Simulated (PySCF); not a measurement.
Gas-phase reaction: 2 GaBr + 3 H2 = Ga2H6 + Br2

Method: PySCF energies plus ideal-gas RRHO corrections (1 bar). † marks an energy on the PBE0/def2-TZVP geometry and frequencies; other levels use their own. All species are closed-shell singlets. Br, Ga: all electrons, no relativistic terms. Ga2H6: computed as isolated molecules; such fragments, hydroxides, amides, oligomers or adducts are transient or little studied in the gas.

HF/def2-TZVP† gives ΔH°(298 K) = 288 kJ.

**Question.** What do LDA/def2-TZVP†, ωB97M-V/def2-TZVP†, PBE/def2-SVP give?

**Answer.** LDA/def2-TZVP†: 134 kJ; ωB97M-V/def2-TZVP†: 244 kJ; PBE/def2-SVP: 225 kJ. For scale, ΔH°(298 K) is 288 kJ at this level, 244 kJ at ωB97M-V/def2-TZVP†, and runs from 134 to 321 kJ over the 19 levels computed.
